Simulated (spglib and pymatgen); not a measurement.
Space group Pbam (No. 55); a = 6.015 Å, b = 11.619 Å, c = 3.610 Å, α = β = γ = 90.00°

```json
[
 {"atom": "Ho", "site": "4g", "symmetry": "..m", "x": "0.1278", "y": "0.1493", "z": "0.0000"},
 {"atom": "B", "site": "4h", "symmetry": "..m", "x": "0.4768", "y": "0.1934", "z": "0.5000"},
 {"atom": "B", "site": "4h", "symmetry": "..m", "x": "0.2873", "y": "0.3136", "z": "0.5000"},
 {"atom": "B", "site": "4h", "symmetry": "..m", "x": "0.3666", "y": "0.4681", "z": "0.5000"},
 {"atom": "B", "site": "4h", "symmetry": "..m", "x": "0.3861", "y": "0.0475", "z": "0.5000"},
 {"atom": "W", "site": "4g", "symmetry": "..m", "x": "0.1306", "y": "0.4158", "z": "0.0000"}
]
```

The cell is strained by +2 % along [001]; perpendicular directions and fractional coordinates are kept.

Q: Give the symmetry of the changed crystal and its independent sites.

A: Orthorhombic, point group mmm (order 8, from 8), Pearson symbol oP24. (No energy is implied.) Sites in one of the equivalent settings:

Space group Pbam (No. 55); a = 6.015 Å, b = 11.619 Å, c = 3.683 Å, α = 90.00°, β = 90.00°, γ = 90.00°

| atom | site | symmetry | x | y | z |
|---|---|---|---|---|---|
| Ho | 4g | ..m | 0.1278 | 0.1493 | 0.0000 |
| B | 4h | ..m | 0.4768 | 0.1934 | 0.5000 |
| B | 4h | ..m | 0.2873 | 0.3136 | 0.5000 |
| B | 4h | ..m | 0.3666 | 0.4681 | 0.5000 |
| B | 4h | ..m | 0.3861 | 0.0475 | 0.5000 |
| W | 4g | ..m | 0.1306 | 0.4158 | 0.0000 |

Structure: Materials Project mp-976384, relaxed with DFT. (spglib and pymatgen; tolerance 0.01 Å.)
